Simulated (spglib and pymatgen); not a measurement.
Simulated powder pattern, Cu Kα, λ = 1.54184 Å (kinematic, ideal powder, no thermal factors, no anomalous dispersion; the 14 strongest lines at most, above 1 %, up to 2θ = 90°):

```json
[
 {"2θ (°)": "21.22", "I/Imax (%)": "75"},
 {"2θ (°)": "24.55", "I/Imax (%)": "40"},
 {"2θ (°)": "35.00", "I/Imax (%)": "100"},
 {"2θ (°)": "41.30", "I/Imax (%)": "43"},
 {"2θ (°)": "43.22", "I/Imax (%)": "13"},
 {"2θ (°)": "50.34", "I/Imax (%)": "18"},
 {"2θ (°)": "55.22", "I/Imax (%)": "19"},
 {"2θ (°)": "56.78", "I/Imax (%)": "17"},
 {"2θ (°)": "62.78", "I/Imax (%)": "36"},
 {"2θ (°)": "67.07", "I/Imax (%)": "14"},
 {"2θ (°)": "73.95", "I/Imax (%)": "11"},
 {"2θ (°)": "77.95", "I/Imax (%)": "14"},
 {"2θ (°)": "79.27", "I/Imax (%)": "8.4"},
 {"2θ (°)": "84.51", "I/Imax (%)": "16"}
]
```

Task: Which structure gives this pattern?
A) ErMg3, Fm-3m (No. 225), a = b = c = 7.2509 Å, α = β = γ = 90.00°
B) Er2Mg, I4/mmm (No. 139), a = b = 3.5769 Å, c = 13.2485 Å, α = β = γ = 90.00°
C) Mg2Si, Fm-3m (No. 225), a = b = c = 6.3396 Å, α = β = γ = 90.00°
D) MgSe, Fm-3m (No. 225), a = b = c = 5.4675 Å, α = β = γ = 90.00°

Result: A, ErMg3, Fm-3m (No. 225), a = b = c = 7.2509 Å, α = β = γ = 90.00°

Other candidates: Mg2Si, DFT-relaxed, Materials Project mp-1367; Er2Mg, DFT-relaxed, Materials Project mp-13497; MgSe, DFT-relaxed, Materials Project mp-10760.

The structure is the DFT-relaxed one (GGA, GGA+U or r2SCAN) of Materials Project entry mp-862681. By spglib and pymatgen, symprec 0.01 Å.
